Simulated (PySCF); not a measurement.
Proton-shift isomers of CC(=O)CC#N. Isolated molecules, 0 K electronic values unless said otherwise. One relaxed conformer stands for each flexible species; it need not be the lowest. Strings in code marks are SMILES.

Computed with PBE-D3(BJ)/def2-TZVP // CAM-B3LYP-D3(BJ)/def2-TZVP in PySCF. 

| species | S1 oscillator strength | HOMO–LUMO gap (eV) |
|---|---|---|
| `C(=O)(CC#N)C` | (withheld) | 4.12 |
| `C=C(O)CC#N` | 0.009 | 5.17 |
| `C/C(O)=C/C#N` | 0.000 | 4.40 |
| `C/C(O)=C\C#N` | 0.002 | (withheld) |

Problem. Complete the blanks.

Solution. 
- `C(=O)(CC#N)C`, S1 oscillator strength: 0.000
- `C/C(O)=C\C#N`, HOMO–LUMO gap (eV): 4.37
